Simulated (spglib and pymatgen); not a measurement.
# Ho(GeRh)$_{2}$ in I4/mmm

```cif
data_Ge4Ho2Rh4
_chemical_formula_sum 'Ho2 Ge4 Rh4'
_space_group_name_H-M_alt 'I4/mmm'
_space_group_IT_number 139
_space_group_name_Hall '-I 4 2'
_cell_length_a 4.10113
_cell_length_b 4.10113
_cell_length_c 10.25930
_cell_angle_alpha 90.000
_cell_angle_beta 90.000
_cell_angle_gamma 90.000
loop_
_atom_site_label
_atom_site_type_symbol
_atom_site_symmetry_multiplicity
_atom_site_Wyckoff_symbol
_atom_site_fract_x
_atom_site_fract_y
_atom_site_fract_z
_atom_site_occupancy
Ho1 Ho 2 a 0.00000 0.00000 0.00000 1
Ge1 Ge 4 e 0.00000 0.00000 0.37871 1
Rh1 Rh 4 d 0.00000 0.50000 0.25000 1
```

**Question.** What layers does a cut along (100) meet, and what is the surface unit cell?

**Answer.** Surface mesh 4.101 Å × 10.259 Å, angle 90.0°, area 42.07 Å². The stacking repeats (up to a lateral shift) every 2.051 Å. Layers (atoms within 0.1 Å grouped), per mesh:

```tsv
layer	height (Å)	atoms	gap to next (Å)
1	0.00	Ge2 Ho Rh2	2.05
```

The structure is the DFT-relaxed one (GGA, GGA+U or r2SCAN) of Materials Project entry mp-569650. Worked out with spglib and pymatgen to 0.01 Å.
